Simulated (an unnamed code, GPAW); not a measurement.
# Ballistic transport through butane-1,4-dithiol between two Cu chains, from relaxation to T(E), part 2 of 4

Wanted: T(E) of butane-1,4-dithiol between two Cu chains at a relaxed geometry in two programs, beside the unrelaxed structure.

GPAW 26.7.0 and the unnamed code; unnamed-code plane waves; relaxation of the junction with the lead ends held (the session's first sound run).

So far. Step 2 (Relaxing the atoms): The relaxation lowered the energy of the cell by 1.84 eV.

## Step 3: Plane-wave reference (PBE)

Plane waves give the reference curve, free of the bias of atom-centred orbitals.

This step: unnamed-code plane waves; Landauer transmission by layers, zero bias (unnamed code).

input.yaml

```yaml
crystal:
  lattice:
    - [10.983074787, 0.0, 0.0]
    - [0.0, 9.3784094895, 0.0]
    - [0.0, 0.0, 34.2073109798]
  atoms:
    - { symbol: Cu, position: [0.5, 0.5, 0.0336185443] }
    - { symbol: Cu, position: [0.5, 0.5, 0.1008556329] }
    - { symbol: Cu, position: [0.5, 0.5, 0.1680927216] }
    - { symbol: Cu, position: [0.5, 0.5, 0.2353298102] }
    - { symbol: Cu, position: [0.3875063023, 0.4462707826, 0.290317709] }
    - { symbol: Cu, position: [0.5040002407, 0.4727299399, 0.3464105598] }
    - { symbol: S, position: [0.5413322262, 0.3969090909, 0.403476165] }
    - { symbol: H, position: [0.527493735, 0.622144677, 0.4388029888] }
    - { symbol: C, position: [0.4868993865, 0.5161136243, 0.44275024] }
    - { symbol: H, position: [0.6208377103, 0.4395395326, 0.4841196751] }
    - { symbol: H, position: [0.3876224947, 0.5268763294, 0.4401021761] }
    - { symbol: C, position: [0.5213158003, 0.4531522353, 0.4827731761] }
    - { symbol: H, position: [0.481753216, 0.3456442364, 0.4853024274] }
    - { symbol: H, position: [0.5181627131, 0.6538852498, 0.5147516185] }
    - { symbol: C, position: [0.4786039599, 0.5463753934, 0.5172822962] }
    - { symbol: H, position: [0.6122997354, 0.4725936378, 0.5599439482] }
    - { symbol: H, position: [0.3790812396, 0.5599834958, 0.5159376036] }
    - { symbol: C, position: [0.5130255221, 0.4834180319, 0.557305015] }
    - { symbol: H, position: [0.4723864653, 0.3774149808, 0.5612610294] }
    - { symbol: S, position: [0.4586802726, 0.6026886997, 0.596577696] }
    - { symbol: Cu, position: [0.495896226, 0.5268973992, 0.6536544116] }
    - { symbol: Cu, position: [0.61266908, 0.553278232, 0.7096936664] }
    - { symbol: Cu, position: [0.5, 0.5, 0.7646701898] }
    - { symbol: Cu, position: [0.5, 0.5, 0.8319072784] }
    - { symbol: Cu, position: [0.5, 0.5, 0.8991443671] }
    - { symbol: Cu, position: [0.5, 0.5, 0.9663814557] }
kpoints:
  mp_grid: { grid: [1, 1, 3] }
hamiltonian:
  xc: pbe
scf:
  occupations: { method: fermi_dirac, width: 0.1 }
output:
  transmission:
    leads: [[0, 1]]
    e_range: [-2, 2]
    de: 0.025
    kmesh: [1, 1]
    reduced_basis: true
  write_potential: true
  write_density: true
  volumetric_format: npy
```

The run is started by

```bash
$ dft run input.yaml --threads 4 --pin off --max-ram 8192MiB --backend cpu --events-out ev --progress --plain --runs-dir out
```

Numbers of over 12 decimals in the logs are rounded to 6 here.

Log:

```text
[...]
Crystal: 26 atoms, lattice volume = 3523.482 Å³
Basis set: ecut = 420 eV, 68869 PW (Γ)
Bands: 159, of which v1, the nominal top of the filled ones, is band 132 counted from 1 (131 counted from 0)
Symmetry: 1 space group operations
[...]
k-points: 2 of 3 (time reversal used)
[...]
SCF iter   1: F=—  HF=-82416.293180 eV  |F-HF|=—  |Δ(HF+E_count)|=         —  Δρ=3.50e-3  dr2=8.07e-1  ethr=1.77e-3  ⟨swp⟩=10.0  Hψ=1497  notcnv=0  defer=15
[...]
SCF iter  14: F=-82416.229150 eV  HF=-82416.229150 eV  |F-HF|=2.05e-7  |Δ(HF+E_count)|=   1.29e-6  Δρ=1.12e-6  dr2=3.99e-8  ethr=3.79e-11  ⟨swp⟩=18.0  Hψ=1186  notcnv=0
SCF 1 converged in 14 iterations: F = -82416.229150 eV  dr2 = 3.99e-8
[...]
transmission: 43 of 258 steps passed
transmission: 86 of 258 steps passed
[...]
transmission: 258 of 258 steps passed
WARN: The output density's exchange-correlation potential varies sharply where the density is thin. Do not read a vacuum level from v_tot or v_xc, or from such a field of the output density. On a cell that repeats whose density bears no net charge and no dipole along the vacuum's axis use v_es (v_loc + v_h of the components); under efield.dipole_correction with no amplitude use v_es + v_field, which holds any externa [...]
SCF converged after 14 iterations
Free energy (F): -82416.229150 eV
[...]
Internal energy: -82415.715287 eV  (E = F + TS)
E sigma→0 (E₀):  -82415.972218 eV
Entropy (-TS):   -0.513863 eV (-19.764 meV/atom)
Fermi energy:    -3.922491 eV
[...]
--- Band table (eV) ---
  k-point 0: bands = [... 128 lower, -4.1768, -4.1689, -4.1618, -4.1145, -3.9265, -3.3733, -2.5545, -1.6415, ... 23 higher]
  k-point 1: bands = [... 128 lower, -4.1777, -4.1686, -4.1618, -4.1159, -3.9092, -3.3903, -2.5411, -1.6710, ... 23 higher]
--- Transmission ---
  basis      : 911 plane waves across, 43 finite elements along
  points     : 1, standing for a mesh of 1 x 1
  filling    : by the input's occupations and mesh, since the crystals that have channels conduct as metals do. If one of these is a semiconductor, that mesh has misplaced its level
  energies   : 161 from -2.000000 to 2.000000 eV about the Fermi level, 0.025000 eV apart; the leads are filled to 0.000000 eV, and channels, transmission and decay are at 0.000000 eV
  crystal 0  : Cu1, at the sites [0, 1], period 2.3000 Å, over 18.40 Å; its Hamiltonian steps by up to 15.1 meV
    offset         : up to 0.0000 Å between an atom of the period and one for which it stands
    filled         : 142.6 meV over the level at which it is neutral
    channels       : 1.000000e0 a spin
    conductance    : 7.5350e13 S/m² at 300 K; may be off by some 0.0 % by where its bands' edges are placed, 35.3 % from the distance to neutral
  junction   : crystal 0 to crystal 0, 0.70 to 32.61 Å
    transmission   : 1.008867e-2 a spin
    error estimate : 3.015639e-7 a spin from the reduction of the transverse basis, at the most 9.831345e-4 at -1.325000 eV
    conductance    : 7.4977e11 S/m² at 300 K (7.4975e11 on every other energy)
    error estimate : 0.0 % from the energy spacing and 0.0 % from band edges of the leads and from resonances (wavevectors taken as independent; lower de), 0.0 % from the reduction of the transverse basis, 6.3 % from the steps of its leads' Hamiltonians or their offsets (lay more layers), 22.6 % from the distance to neutral
    resistance     : 1.3205e0 Ω µm² beyond half of each lead's own
```

Wall time 2.3 min (4 threads of Intel Xeon 6975P-C (Granite Rapids), shared host); peak memory 4.8 GiB.

Reading the cycles: dr2 is the Hartree energy of the density residual (eV), the measure of convergence; HF is the Harris–Foulkes estimate of the energy, which meets the free energy F at convergence.

Numbers from this step:

| Quantity | Value |
| --- | --- |
| lead level | 0 eV from the Fermi level |
| transmission at the Fermi level (one spin) | 0.01009 |
| open channels of the lead at the Fermi level (one spin) | 1 |
| step of the potential along the lead | 15.1 meV |
| offset of the lead | 0 Å |
| filling of the lead less its bulk value, in size | 142.6 meV |
| conductance | 0.009968 G₀ |

One spin. Transmission, zone mean against energy, zero at the Fermi level:

energy (eV), log10 transmission, zone mean and a bar from the least value:
```
   -2.000       -4.8 
   -1.800       -4.3 ###
   -1.700        0.0 ##############################
   -1.600       -1.9 ##################
   -1.400       -0.7 #########################
   -1.350        0.0 ##############################
   -1.200       -1.7 ###################
   -1.000       -1.6 ####################
   -0.975       -0.6 ##########################
   -0.800       -0.9 ########################
   -0.600       -1.5 #####################
   -0.400       -2.2 ################
   -0.200       -3.6 #######
    0.000       -2.0 #################
    0.200       -2.2 ################
    0.400       -2.4 ###############
    0.600       -2.6 #############
    0.800       -2.8 ############
    1.000       -2.9 ############
    1.200       -3.0 ###########
    1.400       -3.1 ###########
    1.600       -3.1 ###########
    1.800       -3.0 ###########
    2.000       -2.9 ############
```

One spin. Table of open channels, zone mean by energy, zero at the Fermi level:

energy (eV), open channels, zone mean and a bar from the least value:
```
   -2.000       1.00 
   -1.900       1.00 
   -1.800       3.00 ############
   -1.700       3.00 ############
   -1.600       3.00 ############
   -1.500       3.00 ############
   -1.400       3.00 ############
   -1.300       3.00 ############
   -1.200       3.00 ############
   -1.100       4.00 ##################
   -1.000       4.00 ##################
   -0.900       6.00 ##############################
   -0.800       6.00 ##############################
   -0.700       6.00 ##############################
   -0.600       6.00 ##############################
   -0.500       4.00 ##################
   -0.400       4.00 ##################
   -0.300       4.00 ##################
   -0.200       3.00 ############
   -0.100       1.00 
    0.000       1.00 
    0.100       1.00 
    0.200       1.00 
    0.300       1.00 
    0.400       1.00 
    0.500       1.00 
    0.600       1.00 
    0.700       1.00 
    0.800       1.00 
    0.900       1.00 
    1.000       1.00 
    1.100       1.00 
    1.200       1.00 
    1.300       1.00 
    1.400       1.00 
    1.500       1.00 
    1.600       1.00 
    1.700       1.00 
    1.800       1.00 
    1.900       1.00 
    2.000       1.00
```

Crystal 0, spin -, k parallel (0, 0); distinct values, listed up to 1.5 1/Å. Table of Im kz of the slowest decaying states by energy, zero at the Fermi level:

| energy (eV) | decay 1 (Å⁻¹) | decay 2 (Å⁻¹) | decay 3 (Å⁻¹) | decay 4 (Å⁻¹) |
| --- | --- | --- | --- | --- |
| -2.0000 | 0.334 | 0.335 | 0.670 | 1.11 |
| -1.7500 | 0.571 | 1.01 | 1.01 | 1.27 |
| -1.5000 | 0.442 | 0.885 | 0.886 | 1.25 |
| -1.2500 | 0.242 | 0.696 | 0.697 | 1.22 |
| -1.0000 | 0.304 | 0.305 | 1.20 | 1.22 |
| -0.7500 | 1.18 | 1.20 | 1.21 | 1.31 |
| -0.5000 | 0.397 | 0.397 | 1.16 | 1.18 |
| -0.2500 | 0.738 | 0.738 | 1.13 | 1.16 |
| 0.0000 | 0.220 | 0.220 | 0.331 | 0.920 |
| 0.2500 | 0.316 | 0.316 | 0.467 | 1.05 |
| 0.5000 | 0.370 | 0.371 | 0.566 | 1.07 |
| 0.7500 | 0.402 | 0.402 | 0.644 | 1.03 |
| 1.0000 | 0.417 | 0.418 | 0.709 | 0.999 |
| 1.2500 | 0.419 | 0.421 | 0.764 | 0.965 |
| 1.5000 | 0.410 | 0.412 | 0.812 | 0.929 |
| 1.7500 | 0.389 | 0.393 | 0.855 | 0.892 |
| 2.0000 | 0.357 | 0.362 | 0.853 | 0.893 |

Crystal 0, spin -, k parallel (0, 0). The Re kz of states that move upwards by energy, zero at the Fermi level:

| energy (eV) | channel 1 (Å⁻¹) | channel 2 (Å⁻¹) | channel 3 (Å⁻¹) | channel 4 (Å⁻¹) | channel 5 (Å⁻¹) | channel 6 (Å⁻¹) |
| --- | --- | --- | --- | --- | --- | --- |
| -2.0000 | 0.572 | - | - | - | - | - |
| -1.7500 | -1.16 | -1.16 | 0.628 | - | - | - |
| -1.5000 | -0.909 | -0.909 | 0.685 | - | - | - |
| -1.2500 | -0.744 | -0.744 | 0.745 | - | - | - |
| -1.0000 | -0.602 | -0.602 | 0.287 | 0.814 | - | - |
| -0.7500 | -0.468 | -0.468 | 0.472 | 0.721 | 0.721 | 0.902 |
| -0.5000 | -0.328 | -0.327 | 0.594 | 1.03 | - | - |
| -0.2500 | -0.141 | -0.140 | 0.682 | 1.31 | - | - |
| 0.0000 | 0.748 | - | - | - | - | - |
| 0.2500 | 0.802 | - | - | - | - | - |
| 0.5000 | 0.847 | - | - | - | - | - |
| 0.7500 | 0.888 | - | - | - | - | - |
| 1.0000 | 0.925 | - | - | - | - | - |
| 1.2500 | 0.960 | - | - | - | - | - |
| 1.5000 | 0.993 | - | - | - | - | - |
| 1.7500 | 1.03 | - | - | - | - | - |
| 2.0000 | 1.06 | - | - | - | - | - |

The electrostatic potential energy of an electron (with the applied field's), less the Fermi level, planar mean oscillates, so the rows of the table below give means over windows of 1 Å about each position, cut where the curve ends. Its first 14 maxima inside the range that stand out by 2 % of the span (Å: eV): 2.3: 4.94, 4.6: 4.91, 6.8: 4.84, 9.0: 4.53, 10.8: 4.55, 12.8: 4.85, 14.5: 4.42, 15.8: 4.61, 17.1: 4.31, 18.4: 4.60, 19.7: 4.42, 21.4: 4.85, 23.4: 4.55, 25.2: 4.53. Its first 14 minima: 1.1: 3.94, 3.4: 3.91, 5.7: 3.89, 8.1: 3.75, 10.0: 3.73, 11.8: 3.81, 13.8: 4.16, 15.1: 3.70, 16.5: 3.61, 17.7: 3.61, 19.1: 3.70, 20.4: 4.16, 22.4: 3.81, 24.2: 3.73.

Electrostatic potential energy of an electron (with the applied field's), less the Fermi level, planar mean against z; means over each step:

| z (Å) | electrostatic potential energy of an electron (with the applied field's), less the Fermi level, planar mean (eV) |
| --- | --- |
| 0 | 4.83 |
| 1 | 4.12 |
| 2 | 4.71 |
| 3 | 4.33 |
| 4 | 4.41 |
| 5 | 4.59 |
| 6 | 4.12 |
| 7 | 4.70 |
| 8 | 3.91 |
| 9 | 4.33 |
| 10 | 3.87 |
| 11 | 4.36 |
| 12 | 4.02 |
| 13 | 4.64 |
| 14 | 4.24 |
| 15 | 4.03 |
| 16 | 4.28 |
| 17 | 3.99 |
| 18 | 4.12 |
| 19 | 4.05 |
| 20 | 4.26 |
| 21 | 4.54 |
| 22 | 4.18 |
| 23 | 4.26 |
| 24 | 3.96 |
| 25 | 4.27 |
| 26 | 3.92 |
| 27 | 4.58 |
| 28 | 4.28 |
| 29 | 4.39 |
| 30 | 4.60 |
| 31 | 4.15 |
| 32 | 4.82 |
| 33 | 4.09 |
| 34 | 4.66 |

The valence density, planar mean oscillates, so the rows of the table below give means over windows of 1 Å about each position, cut where the curve ends. Its first 14 maxima inside the range that stand out by 2 % of the span (Å: e/Å³): 1.1: 0.260, 3.4: 0.258, 5.7: 0.255, 8.0: 0.250, 10.0: 0.257, 11.8: 0.260, 15.0: 0.0560, 16.5: 0.0559, 17.7: 0.0560, 19.2: 0.0560, 22.4: 0.260, 24.2: 0.257, 26.2: 0.250, 28.5: 0.255. Its first 14 minima: 2.3: 0.0103, 4.6: 0.0102, 6.8: 0.0105, 9.0: 0.0163, 10.8: 0.0155, 12.7: 0.0194, 15.8: 0.0299, 17.1: 0.0442, 18.4: 0.0299, 21.5: 0.0193, 23.4: 0.0155, 25.2: 0.0163, 27.4: 0.0105, 29.6: 0.0102.

Table of valence density, planar mean by z; means over each step:

z (Å), valence density, planar mean (e/Å³) and a bar:
```
        0      0.015 
        1      0.151 #############################
        2      0.028 ###
        3      0.102 ##################
        4      0.079 #############
        5      0.040 #####
        6      0.140 ##########################
        7      0.016 
        8      0.157 ##############################
        9      0.033 ####
       10      0.158 ##############################
       11      0.034 ####
       12      0.152 #############################
       13      0.026 ##
       14      0.039 #####
       15      0.049 #######
       16      0.038 #####
       17      0.050 #######
       18      0.042 ######
       19      0.047 #######
       20      0.040 #####
       21      0.029 ###
       22      0.124 #######################
       23      0.061 ##########
       24      0.139 ##########################
       25      0.048 #######
       26      0.153 #############################
       27      0.028 ###
       28      0.101 ##################
       29      0.080 ##############
       30      0.038 #####
       31      0.143 ###########################
       32      0.015 
       33      0.158 ##############################
       34      0.026 ##
```

The largest of the program's own error estimates on the conductance is 23 %. T at the Fermi level is 0.0101 of 1 open channels a spin.

[end of part 2 of 4]

[Logs are printed without paths, hosts, clocks, repeated set-up lines and the standing remarks that a program may print on its own settings, such as how far it seeks lower states.]

[Hosts, paths, dates, database ids (printed as entryN), source tags and the programs' standing remarks are cut or masked in the printed files.]
